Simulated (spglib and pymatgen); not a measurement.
# Cu₁₂Sb₄S₁₃ structure problem

The cell below is in an arbitrary setting: basis, origin, orientation and order of atoms are not standard.

```cif
data_Cu12S13Sb4
_chemical_formula_sum 'Cu12 S13 Sb4'
_space_group_name_H-M_alt 'P 1'
_space_group_IT_number 1
_cell_length_a 8.91875
_cell_length_b 8.91875
_cell_length_c 8.91875
_cell_angle_alpha 70.529
_cell_angle_beta 70.529
_cell_angle_gamma 109.471
loop_
_space_group_symop_operation_xyz
  'x, y, z'
loop_
_atom_site_label
_atom_site_type_symbol
_atom_site_fract_x
_atom_site_fract_y
_atom_site_fract_z
_atom_site_occupancy
Cu1 Cu 0.29078 0.15949 0.23352 1
Cu2 Cu 0.76382 0.88253 0.48352 1
Cu3 Cu 0.01382 0.63253 0.48352 1
Cu4 Cu 0.51382 0.60557 0.01048 1
Cu5 Cu 0.26382 0.63253 0.73352 1
Cu6 Cu 0.29078 0.38253 0.45656 1
Cu7 Cu 0.73686 0.38253 0.01048 1
Cu8 Cu 0.26382 0.88253 0.98352 1
Cu9 Cu 0.51382 0.15949 0.45656 1
Cu10 Cu 0.76382 0.13253 0.73352 1
Cu11 Cu 0.01382 0.13253 0.98352 1
Cu12 Cu 0.73686 0.60557 0.23352 1
S1 S 0.26543 0.13414 0.00026 1
S2 S 0.76221 0.38253 0.75187 1
S3 S 0.26543 0.61579 0.48191 1
S4 S 0.74708 0.13414 0.48191 1
S5 S 0.76221 0.86418 0.23352 1
S6 S 0.03217 0.14927 0.71517 1
S7 S 0.99547 0.38253 0.98513 1
S8 S 0.28056 0.90088 0.71517 1
S9 S 0.03217 0.90088 0.46678 1
S10 S 0.51382 0.86418 0.98513 1
S11 S 0.99547 0.63092 0.23352 1
S12 S 0.51382 0.63092 0.75187 1
S13 S 0.51382 0.38253 0.23352 1
Sb1 Sb 0.96916 0.83787 0.77818 1
Sb2 Sb 0.51382 0.92719 0.23352 1
Sb3 Sb 0.05848 0.38253 0.23352 1
Sb4 Sb 0.51382 0.38253 0.68886 1
```

**Question.** Find the space group, the conventional cell and the occupied Wyckoff positions.

**Answer.** Cubic, point group -43m, Pearson symbol cI58; the primitive cell holds 29 atoms. Sites, in one of the equivalent choices of origin:

Space group I-43m (No. 217); a = b = c = 10.2985 Å, α = β = γ = 90.00°

```tsv
atom	site	symmetry	x	y	z
Cu	12e	2.mm	0.0000	0.0000	0.2230
Cu	12d	-4..	0.0000	0.2500	0.5000
Sb	8c	.3m	0.2277	0.2277	0.2277
S	24g	..m	0.1166	0.1166	0.6350
S	2a	-43m	0.0000	0.0000	0.0000
```

Coordinates from mp-647164 of the Materials Project (computed, not measured). By spglib and pymatgen, symprec 0.01 Å.
